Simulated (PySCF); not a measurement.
Gas-phase reaction: CH3CF3 = 3 HF + 2 C

Energies from PySCF, thermal terms from the rigid-rotor harmonic-oscillator model, ideal gas at 1 bar. † marks an energy on the PBE0/def2-TZVP geometry and frequencies. MP2 and CCSD(T) freeze the core. Open shells (unrestricted): C (multiplicity 3, electronic degeneracy 9); the rest are closed-shell singlets. Spin-orbit splitting is ignored; it lowers the true energy and changes the entropy of C. MP2 isn't extrapolated to the basis-set limit; its ΔH°(298 K) is 1435.7 kJ in def2-SVP and 1380.0 kJ in def2-TZVPP. CCSD(T) isn't extrapolated to the basis-set limit; its ΔH°(298 K) is 1391.3 kJ in def2-SVP and 1332.0 kJ in def2-TZVPP. The harmonic model lacks anharmonicity and excited electronic states, which grow with temperature; levels with a mode under 35 cm⁻¹ are left out. Internal rotation in CH3CF3 is treated as a harmonic vibration of one conformer, which makes the entropy rough.

ΔH° and ΔS° at 298 K: BLYP/def2-TZVP† 1379 kJ, 551 J/K; CCSD(T)/def2-SVP† 1391 kJ, 551 J/K; CCSD(T)/def2-TZVPP† 1332 kJ, 551 J/K; MP2/def2-TZVPP† 1380 kJ, 551 J/K.

**Question.** With the heat capacities included, give log10 K (1 bar) at 1000, 1200, 1400, 1800, 2000 K from BLYP/def2-TZVP†, CCSD(T)/def2-SVP†, CCSD(T)/def2-TZVPP†, MP2/def2-TZVPP†.

**Answer.** 
```json
[
 {"T (K)": "1000", "BLYP/def2-TZVP†": "-42.5", "CCSD(T)/def2-SVP†": "-43.2", "CCSD(T)/def2-TZVPP†": "-40.1", "MP2/def2-TZVPP†": "-42.6"},
 {"T (K)": "1200", "BLYP/def2-TZVP†": "-30.5", "CCSD(T)/def2-SVP†": "-31.0", "CCSD(T)/def2-TZVPP†": "-28.4", "MP2/def2-TZVPP†": "-30.5"},
 {"T (K)": "1400", "BLYP/def2-TZVP†": "-21.9", "CCSD(T)/def2-SVP†": "-22.3", "CCSD(T)/def2-TZVPP†": "-20.1", "MP2/def2-TZVPP†": "-21.9"},
 {"T (K)": "1800", "BLYP/def2-TZVP†": "-10.5", "CCSD(T)/def2-SVP†": "-10.9", "CCSD(T)/def2-TZVPP†": "-9.1", "MP2/def2-TZVPP†": "-10.5"},
 {"T (K)": "2000", "BLYP/def2-TZVP†": "-6.5", "CCSD(T)/def2-SVP†": "-6.9", "CCSD(T)/def2-TZVPP†": "-5.3", "MP2/def2-TZVPP†": "-6.6"}
]
```
